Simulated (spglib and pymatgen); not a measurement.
## Sr(AsO3)2: a form to analyse

A powder of Sr(AsO3)2 is hexagonal.

Simulated powder pattern, Cu Kα, λ = 1.54184 Å (kinematic, ideal powder, no thermal factors, no anomalous dispersion; the 18 strongest lines at most, above 1 %, up to 2θ = 90°):

```
2θ (°)  I/Imax (%)
------  ----------
16.26           22
26.71          100
32.86          9.3
36.88           28
44.77          4.0
46.12           18
50.22           44
55.02           10
60.46           18
63.90          2.8
66.44           11
68.09          8.6
76.13          7.1
78.49          3.9
80.03          8.0
80.80          8.3
84.67          7.9
87.73          7.8
```

Q: Assign Miller indices and find the cell.

A: Centring P, a = 4.874 Å, b = 4.874 Å, c = 10.903 Å, α = 90.00°, β = 90.00°, γ = 120.00°. Lines: 16.26° (0002), 26.71° (1 0 -1 2), 32.86° (0004), 36.88° (1 1 -2 0), 44.77° (1 1 -2 3), 46.12° (2 0 -2 2), 50.22° (1 1 -2 4), 55.02° (1 0 -1 6), 60.46° (2 1 -3 2), 63.90° (1 1 -2 6), 66.44° (3 0 -3 0), 68.09° (2 0 -2 6), 76.13° (3 0 -3 4), 78.49° (2 2 -4 0), 80.03° (2 1 -3 6), 80.80° (1 1 -2 8), 84.67° (3 1 -4 2), 87.73° (2 2 -4 4). The structure behind the pattern has space group P6₃/mcm (No. 193); the lines alone need not fix it.

Coordinates from mp-983061 of the Materials Project (computed, not measured). Worked out with spglib and pymatgen to 0.01 Å.
